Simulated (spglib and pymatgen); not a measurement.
Space group P6₃/mmc (No. 194); a = b = 6.915 Å, c = 6.160 Å, α = β = 90.00°, γ = 120.00°

```csv
atom,site,symmetry,x,y,z
K,2d,-6m2,0.6667,0.3333,0.2500
V,2a,-3m.,0.0000,0.0000,0.0000
Cl,6h,mm2,0.1629,0.3258,0.2500
```

Question: List all atoms of the conventional cell.

Answer: 10 atoms, in fractional coordinates:

| atom | x | y | z |
|---|---|---|---|
| K | 0.3333 | 0.6667 | 0.7500 |
| K | 0.6667 | 0.3333 | 0.2500 |
| V | 0.0000 | 0.0000 | 0.0000 |
| V | 0.0000 | 0.0000 | 0.5000 |
| Cl | 0.1629 | 0.3258 | 0.2500 |
| Cl | 0.1629 | 0.8371 | 0.2500 |
| Cl | 0.3258 | 0.1629 | 0.7500 |
| Cl | 0.6742 | 0.8371 | 0.2500 |
| Cl | 0.8371 | 0.1629 | 0.7500 |
| Cl | 0.8371 | 0.6742 | 0.7500 |

Coordinates from mp-1205604 of the Materials Project (computed, not measured). Worked out with spglib and pymatgen to 0.01 Å.
